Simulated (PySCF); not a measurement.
Gas-phase reaction: 2 H₃SiPH₂ + PH → 3 PH₃ + 2 SiH

Computed with PySCF (xtb for GFN2) and rigid-rotor harmonic-oscillator thermochemistry at 1 bar. † marks an energy on the PBE0/def2-TZVP geometry and frequencies; other levels use their own. 6-31G* has spherical d functions here. Open shells (unrestricted): PH (multiplicity 3), SiH (multiplicity 2, electronic degeneracy 4); the rest are closed-shell singlets. GFN2 has no spin-polarisation term. Spin-orbit splitting is ignored; it lowers the true energy and changes the entropy of SiH. B3LYP is the form with VWN-RPA correlation. The harmonic model lacks anharmonicity and excited electronic states, which grow with temperature; levels with a mode under 35 cm⁻¹ are left out. Internal rotation in H₃SiPH₂ is treated as a harmonic vibration of one conformer, which makes the entropy rough.

```
level               ΔE electronic, kJ  ΔH°(298 K), kJ  ΔS°(298 K), J/K  ΔG°(1000 K), kJ
------------------  -----------------  --------------  ---------------  ---------------
B3LYP/def2-TZVP†                  438             426              272              163
BLYP/def2-TZVP†                   412             400              272              137
GFN2-xTB                          489             479              262              230
HF/6-31G*                         449             437              276              169
PBE/def2-SVP                      470             458              271              196
PBE/def2-TZVP†                    468             456              272              193
PBE0/def2-QZVP†                   485             473              272              210
PBE0/def2-SVP†                    485             473              272              210
PBE0/def2-TZVP                    486             474              272              211
r2SCAN/def2-TZVP†                 508             497              272              234
ωB97X-V/def2-TZVP†                488             476              272              213
```
ΔH° is lowest at BLYP/def2-TZVP† and highest at r2SCAN/def2-TZVP†. No reference value is set beside these.
